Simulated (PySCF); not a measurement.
Gas-phase reaction: 3 HI + O3 → 3 HOI

Computed with PySCF (xtb for GFN2) and rigid-rotor harmonic-oscillator thermochemistry at 1 bar. † marks an energy on the PBE0/def2-TZVP geometry and frequencies; other levels use their own. All species are closed-shell singlets. I: scalar-relativistic def2 core potential, no spin-orbit coupling. Strong static correlation: O3.

PBE/def2-SVP gives ΔH°(298 K) = -257 kJ.

Question: What do r2SCAN/def2-TZVP†, GFN2-xTB, M06-2X/def2-TZVP† give?

Answer: r2SCAN/def2-TZVP†: -359 kJ; GFN2-xTB: -356 kJ; M06-2X/def2-TZVP†: -438 kJ. For scale, ΔH°(298 K) is -257 kJ at this level, -409 kJ at ωB97M-V/def2-TZVP†, and runs from -488 to -257 kJ over the 18 levels computed († marks an energy on the PBE0/def2-TZVP geometry).
